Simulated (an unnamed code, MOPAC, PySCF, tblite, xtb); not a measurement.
Bond stretch in Cl2 (anion, charge -1), doublet.

Levels: GFN2-xTB, 300 K electronic temperature (tblite); UHF/aug-cc-pVTZ (unnamed code); UMP2 = MP2 on UHF/aug-cc-pVTZ, frozen core (unnamed code); CASSCF(15,8)/aug-cc-pVTZ (unnamed code); UKS-PBE = unrestricted PBE/aug-cc-pVTZ (unnamed code); UKS-PBE0 = unnamed code with unrestricted PBE0/aug-cc-pVTZ; PM7, unrestricted, heats of formation (MOPAC); GFN1-xTB (xtb); UKS-B3LYP/6-31G* = unrestricted B3LYP/6-31G*, spherical d (PySCF); UKS-M06-2X/6-31G* = unrestricted M06-2X/6-31G*, spherical d in PySCF; UKS-BP86/6-31G* = unrestricted BP86/6-31G*, spherical d in PySCF; UKS-LDA (SVWN5)/6-31G* = PySCF with unrestricted LDA (SVWN5)/6-31G*, spherical d.

Minimum and curvature come from a quartic fit to the scan points round the minimum, the wavenumber from the most abundant isotopes. The energy at the longest distance isn't given for restricted levels, nor where a curve turns over.

| method | R at the minimum / Å | force constant / mdyn Å⁻¹ | E(7.88 Å) − E(min) / kJ/mol | harmonic wavenumber / cm⁻¹ |
|---|---|---|---|---|
| GFN2-xTB | 2.568 | 0.636 | — | 249 |
| UHF | 2.640 | 0.639 | 53.3 | 249 |
| UMP2 | 2.570 | 0.736 | 123.3 | 267 |
| CASSCF(15,8) | 2.616 | 0.718 | 47.2 | 264 |
| UKS-PBE | 2.696 | 0.396 | — | 196 |
| UKS-PBE0 | 2.631 | 0.530 | — | 227 |
| PM7 | 2.265 | 1.30 | 122.2 | 355 |
| GFN1-xTB | 2.586 | 0.827 | — | 283 |
| UKS-B3LYP/6-31G* | 2.750 | 0.406 | — | 198 |
| UKS-M06-2X/6-31G* | 2.650 | 0.632 | 79.9 | 248 |
| UKS-BP86/6-31G* | 2.767 | 0.349 | — | 184 |
| UKS-LDA (SVWN5)/6-31G* | 2.650 | 0.517 | — | 224 |

Dashes: no converged value, or the column stops at the first point that the program doubted or that broke a chosen test of continuity, which isn't proof of a fault.

Where the anion isn't bound against loss of the electron, the finite basis alone holds it.
